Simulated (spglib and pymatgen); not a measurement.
An unreduced description of a crystal follows.

```xyz
8
Lattice="7.2452 0.0000 0.0000 -3.6226 -6.2745 5.5854 10.8677 -6.2745 0.0000" Properties=species:S:1:pos:R:3 pbc="T T T"
Er     7.0836    -8.4476     5.2210
Er    12.5376    -7.4135     2.4283
Er    12.5375   -11.5500     5.2210
Er     3.4610    -4.2414     2.4283
Er     3.5012    -8.4476     5.2210
Er     7.1238    -4.2414     2.4283
Sm     8.9150   -11.5732     5.2210
Sm     8.9150    -7.3902     2.4283
```

### Question
Find the space group, the conventional cell and the occupied Wyckoff positions.

### Answer
Hexagonal, point group 6/mmm, Pearson symbol hP8; the primitive cell holds 8 atoms. Sites, in one of the equivalent choices of origin:

Space group P6₃/mmc (No. 194); a = b = 7.2452 Å, c = 5.5854 Å, α = β = 90.00°, γ = 120.00°

| atom | site | symmetry | x | y | z |
|---|---|---|---|---|---|
| Sm | 2d | -6m2 | 0.6667 | 0.3333 | 0.2500 |
| Er | 6h | mm2 | 0.1648 | 0.3296 | 0.2500 |

Coordinates from mp-978927 of the Materials Project (computed, not measured). (spglib and pymatgen; tolerance 0.01 Å.)
